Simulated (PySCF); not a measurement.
Gas-phase reaction: 2 GaCl3 + F2 → 2 GaF + 3 Cl2

Energies from PySCF, thermal terms from the rigid-rotor harmonic-oscillator model, ideal gas at 1 bar. † marks an energy on the PBE0/def2-TZVP geometry and frequencies; other levels use their own. CCSD(T) freezes the core. 6-31G* has spherical d functions here. All species are closed-shell singlets. B3LYP is the form with VWN-RPA correlation. Ga: all electrons, no relativistic terms. CCSD(T) isn't extrapolated to the basis-set limit.

```
level              ΔH°(298 K), kJ
-----------------  --------------
B3LYP/6-31G*                  401
B3LYP/def2-TZVP†                ?
BLYP/def2-TZVP†               300
CCSD(T)/def2-SVP†             546
PBE/def2-SVP                    ?
PBE/def2-TZVP†                  ?
PBE0/def2-QZVP†               416
r2SCAN/def2-TZVP†               ?
```

Q: What belongs in the gaps?

A: 
- B3LYP/def2-TZVP†, ΔH°(298 K), kJ: 355
- PBE/def2-SVP, ΔH°(298 K), kJ: 465
- PBE/def2-TZVP†, ΔH°(298 K), kJ: 377
- r2SCAN/def2-TZVP†, ΔH°(298 K), kJ: 476
